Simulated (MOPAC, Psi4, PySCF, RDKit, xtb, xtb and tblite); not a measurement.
Two geometries of SMILES C(CCC(=O)O)#N, relaxed at GFN2-xTB with one dihedral held; other torsions can differ between them too.

Structure A

```
12

N      3.2186     0.2434    -1.8051
C      2.3845     0.2327    -1.0242
C      1.3202     0.2209    -0.0545
C     -0.0424     0.3639    -0.7367
C     -1.1601     0.3538     0.2795
O     -1.0231     0.2490     1.4669
O     -2.3535     0.4783    -0.3096
H      1.4736     1.0414     0.6518
H      1.3616    -0.7162     0.5074
H     -0.2153    -0.4522    -1.4421
H     -0.1026     1.2979    -1.3004
H     -3.0651     0.4709     0.3502
```

Structure B

```
12

N      1.5081    -2.0125     1.2695
C      1.4218    -1.0511     0.6586
C      1.3168     0.1648    -0.1102
C     -0.0726     0.3088    -0.7559
C     -1.1261     0.3721     0.3300
O     -1.5169     1.3796     0.8523
O     -1.5696    -0.8423     0.6524
H      2.0861     0.1505    -0.8871
H      1.5074     1.0125     0.5552
H     -0.2759    -0.5486    -1.3980
H     -0.1054     1.2316    -1.3348
H     -2.2110    -0.8027     1.3796
```

Q: Which is lower in energy at the level DF-MP2 (frozen core)/cc-pVTZ // GFN2-xTB (Psi4 1.11), and by how much?

A: A is lower, by 2.61 kcal/mol (dihedral C3–C4–C5–O6: 0° in A, 90° in B).

E(B) − E(A) in kcal/mol at the other levels, on the same two geometries: GFN2-xTB (xtb and tblite) 1.18; MMFF94 // GFN2-xTB (RDKit) 2.02; B3LYP/def2-TZVP // GFN2-xTB (Psi4) 3.54; B3LYP-D3(BJ)/def2-TZVP // GFN2-xTB (Psi4) 2.94; PBE/def2-TZVP // GFN2-xTB (Psi4) 3.27; PBE-D3(BJ)/def2-TZVP // GFN2-xTB (Psi4) 2.92; r2SCAN/def2-TZVP // GFN2-xTB (Psi4) 3.21; HF/cc-pVTZ // GFN2-xTB (Psi4) 4.25; UFF // GFN2-xTB (RDKit) 0.26; AM1, restricted, heats of formation // GFN2-xTB (MOPAC) 2.23; PM7, restricted, heats of formation // GFN2-xTB (MOPAC) 1.72; GFN1-xTB // GFN2-xTB (xtb) 1.58; restricted B3LYP/6-31G*, spherical d, density fitting // GFN2-xTB (PySCF) 3.45; restricted Hartree-Fock/3-21G // GFN2-xTB (PySCF) 4.30; restricted B3LYP/3-21G // GFN2-xTB (PySCF) 3.75; restricted LDA (SVWN5)/6-31G*, spherical d, density fitting // GFN2-xTB (PySCF) 3.30.
